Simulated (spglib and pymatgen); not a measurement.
Space group P-3m1 (No. 164); a = b = 4.1098 Å, c = 7.9489 Å, α = β = 90.00°, γ = 120.00°

```tsv
atom	site	symmetry	x	y	z
Cr	1b	-3m.	0.0000	0.0000	0.5000
Tl	1a	-3m.	0.0000	0.0000	0.0000
Te	2d	3m.	0.3333	0.6667	0.3167
```

In a 2×2×2 supercell of the conventional cell, repeated periodically, the Cr atom at (0.0000, 0.0000, 0.5000) of the first cell is replaced by Sc; no atom relaxes.

Q: Give the symmetry of the changed crystal and its independent sites.

A: Trigonal, point group -3m (order 12, from 12), Pearson symbol hP32. Sites in one of the equivalent settings:

Space group P-3m1 (No. 164); a = 8.220 Å, b = 8.220 Å, c = 15.898 Å, α = 90.00°, β = 90.00°, γ = 120.00°

| atom | site | symmetry | x | y | z |
|---|---|---|---|---|---|
| Sc | 1a | -3m. | 0.0000 | 0.0000 | 0.0000 |
| Cr | 1b | -3m. | 0.0000 | 0.0000 | 0.5000 |
| Cr | 3e | .2/m. | 0.0000 | 0.5000 | 0.0000 |
| Cr | 3f | .2/m. | 0.5000 | 0.5000 | 0.5000 |
| Tl | 2c | 3m. | 0.0000 | 0.0000 | 0.2500 |
| Tl | 6i | .m. | 0.5000 | 0.5000 | 0.2500 |
| Te | 6i | .m. | 0.3333 | 0.1667 | 0.0916 |
| Te | 6i | .m. | 0.1667 | 0.3333 | 0.4084 |
| Te | 2d | 3m. | 0.3333 | 0.6667 | 0.0916 |
| Te | 2d | 3m. | 0.6667 | 0.3333 | 0.4084 |

The structure is the DFT-relaxed one (GGA, GGA+U or r2SCAN) of Materials Project entry mp-4638. Analysis: spglib and pymatgen, 0.01 Å.
